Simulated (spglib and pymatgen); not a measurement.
**ErAlPt: one structure**

```cif
data_Al4Er4Pt4
_chemical_formula_sum 'Er4 Al4 Pt4'
_space_group_name_H-M_alt 'Pnma'
_space_group_IT_number 62
_space_group_name_Hall '-P 2ac 2n'
_cell_length_a 6.83122
_cell_length_b 4.37059
_cell_length_c 7.68336
_cell_angle_alpha 90.000
_cell_angle_beta 90.000
_cell_angle_gamma 90.000
loop_
_atom_site_label
_atom_site_type_symbol
_atom_site_symmetry_multiplicity
_atom_site_Wyckoff_symbol
_atom_site_fract_x
_atom_site_fract_y
_atom_site_fract_z
_atom_site_occupancy
Er1 Er 4 c 0.47200 0.25000 0.18117 1
Al1 Al 4 c 0.14404 0.75000 0.06388 1
Pt1 Pt 4 c 0.22883 0.25000 0.88307 1
```

### Question
Compute the powder pattern for neutron radiation (λ = 1.5401 Å).

### Answer
Simulated powder pattern, neutron, λ = 1.5401 Å (kinematic, ideal powder, no thermal factors, coherent scattering alone; the 30 strongest lines at most, above 1 %, up to 2θ = 90°):

| 2θ (°) | I/Imax (%) | hkl |
|---|---|---|
| 26.59 | 21 | (102) |
| 26.82 | 25 | (111) |
| 33.68 | 47 | (112) |
| 35.30 | 100 | (211) |
| 37.46 | 14 | (103) |
| 40.79 | 38 | (013) |
| 41.27 | 47 | (020) |
| 41.31 | 16 | (301) |
| 42.97 | 25 | (113) |
| 46.30 | 29 | (302) |
| 46.44 | 14 | (311) |
| 49.05 | 13 | (213) |
| 49.77 | 13 | (122) |
| 56.95 | 14 | (123) |
| 59.81 | 17 | (321) |
| 63.73 | 35 | (322) |
| 64.52 | 12 | (024) |
| 67.18 | 22 | (314) |
| 69.82 | 12 | (420) |
| 70.40 | 14 | (132) |
| 70.49 | 12 | (215) |
| 70.82 | 12 | (224) |
| 71.37 | 32 | (231) |
| 73.59 | 22 | (511) |
| 74.90 | 15 | (033) |
| 77.16 | 14 | (512) |
| 78.06 | 22 | (315) |
| 83.01 | 13 | (513) |
| 89.62 | 16 | (040) |
| 89.83 | 26 | (126)+(611) |

The structure is the DFT-relaxed one (GGA, GGA+U or r2SCAN) of Materials Project entry mp-1102457. Analysis: spglib and pymatgen, 0.01 Å.
